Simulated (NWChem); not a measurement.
|  | SMILES | formula | geometry optimised at |
|---|---|---|---|
| A | [F][Zr]([F])([F])[SH] | ZrHSF3 | PBE0/def2-SVP |
| B | [F][Ti]([F])([F])[SH] | TiHSF3 | PBE0/def2-SVP |
| C | CC[Te]F | C2H5FTe | PBE0/def2-SVP |
| D | F[Si](S)(F)F | SiHSF3 | PBE0/def2-SVP |

Q: Rank by static isotropic polarisability, lowest first, as NWChem gives it at B3LYP/def2-SVPD; def2 core potentials past Kr. Flexible species stand in one conformer each, which need not be the lowest.

A: D (43.6 bohr³), B (56.6 bohr³), A (60.1 bohr³), C (67.7 bohr³)
